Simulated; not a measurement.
MD summary: Li3Si near 1250 K

System: composition Li3Si, cell Li48Si16, brought to this temperature after a much hotter stage, held near 10 GPa [in the run: it was liquid; mean temperature 1254 K (target 1250 K); density 1.54 g/cm³, volume -22 % from the start cell's; mean pressure 10.6 GPa against a target of 10].

Method: PBE (plane waves, PAW).

```
Property                                                            Value
-----------------  ------------------------------------------------------
number of atoms                                                        64
time step                                  1.5 fs; target pressure 10 GPa
sampled time       4.5 ps (NVE); in preparation the cell's shape was held
plane-wave cutoff                                                  420 eV
k-points                                       one point, (1/4, 1/4, 1/4)
Fermi-Dirac width                                                0.108 eV
spin                                not polarised; no spin-orbit coupling
```

```json
{
 "mean_temperature": "1254 ± 9 K",
 "mean_pressure": "10.60 ± 0.02 GPa",
 "volume_per_atom": "13.2 Å³",
 "density": "1.54 g/cm³",
 "first peak of g(Li-Li)": "2.47 Å, height 1.9",
 "first minimum of g(Li-Li)": "near 3.5 Å",
 "first peak of g(Li-Si)": "2.49 Å, height 3.5",
 "first minimum of g(Li-Si)": "near 3.5 Å",
 "first peak of g(Si-Si)": "2.38 Å, height 2.1",
 "first minimum of g(Si-Si)": "near 3.1 Å",
 "coordination of Li (bonds up to Li-Li 3.54, Li-Si 3.54 Å)": "13.6 (14-fold 31 %, 13-fold 30 %, 15-fold 16 %)",
 "coordination of Si (bonds up to Li-Si 3.54, Si-Si 3.10 Å)": "13.0 (13-fold 38 %, 12-fold 25 %, 14-fold 24 %)",
 "Li-Li-Si angle": "mean 92°, spread 36°, most frequent near 56°",
 "Si-Li-Si angle": "mean 105°, spread 29°, most frequent near 106°",
 "Li-Li-Li angle": "mean 97°, spread 34°, most frequent near 104°",
 "Li-Si-Si angle": "mean 95°, spread 34°, most frequent near 58°",
 "state": "all species diffuse (liquid)",
 "diffusion coefficient of Li (no finite-size correction)": "5.4 × 10⁻⁵ cm²/s (± 1.0)",
 "mean vibrational (phonon) frequency": "9.7 THz"
}
```

The cell was prepared with CHGNet: 80 FIRE steps from the random lattice; melt: 1200 steps of 1.5 fs, 1700 K, NVT (Langevin); cool: 300 steps of 1.5 fs, 1700 to 1250 K, NVT (Langevin); cool: 600 steps of 1.5 fs, 1250 K, Langevin with a Berendsen-type barostat every 10 steps; settle: 1200 steps of 1.5 fs, 1250 K, Langevin with a Berendsen-type barostat every 10 steps; hold: 300 steps, 1250 K, NVT (Langevin) at the mean cell. DFT then ran 340 Langevin steps, with the cell rescaled towards the target pressure between stages. The atoms began on random sites, so units and networks may differ from a laboratory melt's. The cell wasn't fully relaxed to the target pressure: the run's mean is 10.6 GPa. On the run's last frame a denser k-mesh moved the forces by 0.045 eV/Å rms, the static pressure by 0.00 GPa and the free energy by 1 meV/atom, which is about how far such values are converged. Warnings of the run: stress scf threshold loose, symmetry auto disabled.

The run lasts picoseconds, in a cell of about a nanometre.

The run took around 18 core-hours (rough).
